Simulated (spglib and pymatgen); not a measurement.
Space group Cmc2₁ (No. 36); a = 4.231 Å, b = 18.645 Å, c = 15.267 Å, α = 90.00°, β = 90.00°, γ = 90.00°

| atom | site | symmetry | x | y | z |
|---|---|---|---|---|---|
| Er | 4a | m.. | 0.0000 | 0.0178 | 0.7364 |
| Er | 4a | m.. | 0.0000 | 0.1747 | 0.1813 |
| Er | 4a | m.. | 0.0000 | 0.1672 | 0.5401 |
| Er | 4a | m.. | 0.0000 | 0.0327 | 0.0002 |
| Zn | 4a | m.. | 0.0000 | 0.6555 | 0.0096 |
| Zn | 4a | m.. | 0.0000 | 0.6992 | 0.3606 |
| Zn | 4a | m.. | 0.0000 | 0.3496 | 0.2177 |
| Zn | 4a | m.. | 0.0000 | 0.1519 | 0.8635 |
| Zn | 4a | m.. | 0.0000 | 0.5652 | 0.4210 |
| Ge | 4a | m.. | 0.0000 | 0.2288 | 0.0024 |
| Ge | 4a | m.. | 0.0000 | 0.5693 | 0.1436 |
| Ge | 4a | m.. | 0.0000 | 0.2236 | 0.7217 |
| Ge | 4a | m.. | 0.0000 | 0.4401 | 0.0909 |
| Ge | 4a | m.. | 0.0000 | 0.4331 | 0.3658 |
| Ge | 4a | m.. | 0.0000 | 0.1128 | 0.3539 |

Primitive lattice vectors (Å):
```
 2.1153  -9.3223   0.0000
 2.1153   9.3223   0.0000
 0.0000   0.0000  15.2667
```

Q: Compute the reciprocal basis b1, b2, b3 (a_i·b_j = 2π δ_ij).

A: rows in 1/Å:
```
 1.4852  -0.3370   0.0000
 1.4852   0.3370   0.0000
 0.0000   0.0000   0.4116
```

Zone volume 0.4120 Å⁻³.

Q: How many irreducible k-points remain of a Γ-centred 8×8×4 mesh, with time reversal?

A: 63 of 256.

Coordinates from mp-1192836 of the Materials Project (computed, not measured). Worked out with spglib and pymatgen to 0.01 Å.
